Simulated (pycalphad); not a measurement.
## Phase fractions of Cu-6.584Cr (wt.%)

Source of the numbers: pycalphad with the COST 507 light-alloy database (1999); pressure 1 atm. The database dates from 1999; later assessments differ in places, in temperatures and in the compounds included. Phase fractions are per mole of atoms. Kinetics are ignored, which matters at the lower temperatures.

| T (°C) | liquid | bcc | fcc |
|---|---|---|---|
| 1367 | 1.000 | - | - |
| 1287 | 0.972 | 0.028 | - |
| 1207 | 0.954 | 0.046 | - |
| 1127 | 0.943 | 0.057 | - |
| 1047 | - | 0.073 | 0.927 |
| 967 | - | 0.076 | 0.924 |
| 887 | - | 0.077 | 0.923 |
| 807 | - | 0.078 | 0.922 |
| 727 | - | 0.079 | 0.921 |
| 647 | - | 0.079 | 0.921 |
| 567 | - | 0.079 | 0.921 |
| 487 | - | 0.079 | 0.921 |
| 407 | - | 0.079 | 0.921 |
| 327 | - | 0.079 | 0.921 |
| 247 | - | 0.079 | 0.921 |
